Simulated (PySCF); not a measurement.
CH6O3Si2, SMILES O=C[SiH2][SiH](O)O.

Geometry: B3LYP-D3(BJ)/def2-SVP. This is a generated structure with no PubChem entry under its InChIKey; it may be hypothetical. One conformer was computed; it need not be the lowest.

These are M06-2X/def2-TZVP (PySCF) values and carry that method's errors.

The molecule is in vacuum.

Computed frontier levels, gap, dipole moment and polarisability:
```
Property                                                                                                        Result
---------------------------------------------------------------------------------------------  -----------------------
highest occupied level                                                                                        -8.63 eV
lowest empty level                                                                                            -0.86 eV
orbital gap                                                                                                    7.77 eV
dipole moment                                                                                                   2.04 D
quadrupole, principal values (traceless, Buckingham form, about the centre of nuclear charge)  -9.36, -2.33, 11.69 D·Å
mean static polarisability                                                                       73.1 bohr³ (10.83 Å³)
polarisability, principal values                                                                61.2, 74.1, 83.8 bohr³
```
